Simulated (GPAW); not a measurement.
Consider CsSO3 (R3m).

```cif
data_structure
_symmetry_space_group_name_H-M 'P 1'
_symmetry_Int_Tables_number 1
_cell_length_a 5.0383
_cell_length_b 5.0383
_cell_length_c 5.0383
_cell_angle_alpha 77.329
_cell_angle_beta 77.329
_cell_angle_gamma 77.329
_cell_volume 119.75
loop_
_atom_site_label
_atom_site_type_symbol
_atom_site_fract_x
_atom_site_fract_y
_atom_site_fract_z
_atom_site_occupancy
Cs1 Cs 0.99637 0.99637 0.99637 1
S2 S 0.44234 0.44234 0.44234 1
O3 O 0.53633 0.13943 0.53633 1
O4 O 0.13943 0.53633 0.53633 1
O5 O 0.53633 0.53633 0.13943 1
```

Absorber: atom 2, with 3 O at 1.50 Å (pyramidal, site symmetry 3m). Method: GPAW, LDA, excited-electron core hole (neutral cell), 10-atom cell with 6.3 Å between holes, 4×4×4 k points, dipole transitions, Gaussian full width 0.9 eV up to 4 eV, rising linearly to 3.5 eV at 25 eV.

Q: Where do the maxima of the S K edge fall?

Main maxima up to 24 eV above the zero (height): 5.1 eV (4.75), 11.3 eV (0.82) and 20.7 eV (1.02). A K edge sees empty p states on the absorber. The total-energy difference is 2477.42 eV. One term is added: -16.82 eV, since the hole is spin-paired here and a spin-polarised one costs that much less in the free atom (computed apart). The photon energy is then 2460.60 eV. The functional leaves an error in such absolute values: in the free atom LDA prices this hole 9.1 eV below PBE (computed apart), and PBE is itself good to a few eV.

The S K spectrum (energy from the lowest empty level; intensity scaled to a mean of 1 over the first 20 eV; polarised curves are means over the symmetry-equivalent atoms):

| E (eV) | isotropic | ε ⊥ c | ε ∥ c |
| --- | --- | --- | --- |
| -2.0 | 0.00 | 0.00 | 0.00 |
| -1.4 | 0.00 | 0.00 | 0.00 |
| -0.8 | 0.01 | 0.00 | 0.03 |
| -0.2 | 0.08 | 0.01 | 0.21 |
| 0.4 | 0.05 | 0.01 | 0.14 |
| 1.0 | 0.00 | 0.00 | 0.01 |
| 1.6 | 0.00 | 0.00 | 0.00 |
| 2.2 | 0.01 | 0.00 | 0.02 |
| 2.8 | 0.24 | 0.01 | 0.71 |
| 3.4 | 1.50 | 0.10 | 4.30 |
| 4.0 | 2.24 | 0.92 | 4.87 |
| 4.6 | 3.50 | 4.56 | 1.37 |
| 5.2 | 4.68 | 6.66 | 0.71 |
| 5.8 | 2.79 | 3.92 | 0.53 |
| 6.4 | 1.75 | 2.49 | 0.27 |
| 7.0 | 1.47 | 2.09 | 0.23 |
| 7.6 | 1.02 | 1.42 | 0.21 |
| 8.2 | 0.52 | 0.70 | 0.15 |
| 8.8 | 0.29 | 0.34 | 0.18 |
| 9.4 | 0.37 | 0.40 | 0.29 |
| 10.0 | 0.58 | 0.67 | 0.40 |
| 10.6 | 0.76 | 0.91 | 0.45 |
| 11.2 | 0.82 | 0.97 | 0.50 |
| 11.8 | 0.79 | 0.89 | 0.59 |
| 12.4 | 0.71 | 0.74 | 0.64 |
| 13.0 | 0.61 | 0.61 | 0.60 |
| 13.6 | 0.55 | 0.55 | 0.53 |
| 14.2 | 0.55 | 0.59 | 0.47 |
| 14.8 | 0.59 | 0.66 | 0.45 |
| 15.4 | 0.63 | 0.73 | 0.45 |
| 16.0 | 0.68 | 0.80 | 0.45 |
| 16.6 | 0.74 | 0.89 | 0.45 |
| 17.2 | 0.82 | 0.99 | 0.46 |
| 17.8 | 0.89 | 1.10 | 0.47 |
| 18.4 | 0.95 | 1.18 | 0.49 |
| 19.0 | 0.99 | 1.22 | 0.52 |
| 19.6 | 1.01 | 1.23 | 0.57 |
| 20.2 | 1.02 | 1.21 | 0.63 |
| 20.8 | 1.02 | 1.19 | 0.68 |
| 21.4 | 1.01 | 1.16 | 0.71 |
| 22.0 | 0.99 | 1.13 | 0.72 |
| 22.6 | 0.95 | 1.06 | 0.71 |
| 23.2 | 0.88 | 0.97 | 0.69 |
| 23.8 | 0.81 | 0.87 | 0.68 |
| 24.4 | 0.74 | 0.77 | 0.67 |
| 25.0 | 0.68 | 0.69 | 0.67 |
| 25.6 | 0.63 | 0.61 | 0.67 |
| 26.2 | 0.59 | 0.55 | 0.67 |
| 26.8 | 0.55 | 0.49 | 0.66 |
| 27.4 | 0.51 | 0.44 | 0.65 |
| 28.0 | 0.49 | 0.41 | 0.65 |
| 28.6 | 0.47 | 0.39 | 0.64 |
| 29.2 | 0.46 | 0.38 | 0.63 |
| 29.8 | 0.45 | 0.37 | 0.60 |
| 30.4 | 0.43 | 0.37 | 0.56 |
| 31.0 | 0.41 | 0.35 | 0.53 |
| 31.6 | 0.39 | 0.34 | 0.50 |

The primitive cell holds an odd number of electrons, so a spin-paired run has to come out metallic; that is right for a metal, but some such compounds are magnetic or distorted insulators. The holes are only 6.3 Å apart, so the shape is probably not converged with cell size; no larger cell was run here. The mesh is coarse (0.30 Å⁻¹ between points), so small maxima may be mesh ripples. The structure is a computed Materials Project entry and may be a hypothetical form.

Wall times in the study that this comes from, which may hold more runs than are used here (GPAW, LDA, CsSO3, cutoff 500 eV), all on 2 MPI ranks of Arm Neoverse V2, shared host:

| run | atoms | k-mesh | spectrum's k-mesh | empty bands | core hole | wall time |
| --- | --- | --- | --- | --- | --- | --- |
| SCF | 5 | 5×5×5 | – | – | – | 25 s |
| core-level spectrum | 10 | 3×3×3 | 4×4×4 | 145 | XCH | 7.4 min |

[Banner, clock and machine lines of the logs are left out without a mark of their own.]

[Logs are printed without paths, hosts, clocks, repeated set-up lines and the standing remarks that a program may print on its own settings, such as how far it seeks lower states.]

[Hosts, paths, dates, database ids (printed as entryN), source tags and the programs' standing remarks are cut or masked in the printed files.]

[Lists of maxima count a maximum above −3 eV only where it reaches 4 % of the highest in the window and stands out from its surroundings by 2 % of it (1.5 % where it reaches 55 %); shoulders and weaker maxima are passed over, and of the rest the first, up to two pre-edge ones and the few strongest are named.]
